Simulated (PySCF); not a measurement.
Gas-phase reaction: TiCl4 + 4 NH3 = Ti(NH2)4 + 2 Cl2 + 4 H

Energies from PySCF, thermal terms from the rigid-rotor harmonic-oscillator model, ideal gas at 1 bar. † marks an energy on the PBE0/def2-TZVP geometry and frequencies; other levels use their own. MP2 freezes the core. Open shells (unrestricted): H (multiplicity 2); the rest are closed-shell singlets. B3LYP is the form with VWN-RPA correlation. Ti(NH2)4: computed as isolated molecules; such fragments, hydroxides, amides, oligomers or adducts are transient or little studied in the gas. MP2 isn't extrapolated to the basis-set limit; its ΔH°(298 K) is 1534.9 kJ in def2-SVP and 1546.1 kJ in def2-TZVPP. The harmonic model lacks anharmonicity and excited electronic states, which grow with temperature; levels with a mode under 35 cm⁻¹ are left out. Soft modes under 120 cm⁻¹ make the harmonic entropy rough for TiCl4.

ΔH° and ΔS° at 298 K: B3LYP/def2-TZVP† 1532 kJ, 170 J/K; HF/def2-TZVP† 1358 kJ, 170 J/K; MP2/def2-TZVPP† 1546 kJ, 170 J/K; PBE/def2-SVP 1481 kJ, 177 J/K.

Q: With the heat capacities included, give log10 K (1 bar) at 800, 1000, 1200, 1600, 1800 K from B3LYP/def2-TZVP†, HF/def2-TZVP†, MP2/def2-TZVPP†, PBE/def2-SVP.

A: 
```tsv
T (K)	B3LYP/def2-TZVP†	HF/def2-TZVP†	MP2/def2-TZVPP†	PBE/def2-SVP
800	-89.6	-78.3	-90.5	-85.8
1000	-69.0	-59.9	-69.7	-65.9
1200	-55.1	-47.6	-55.7	-52.4
1600	-37.6	-31.9	-38.1	-35.5
1800	-31.7	-26.7	-32.1	-29.7
```
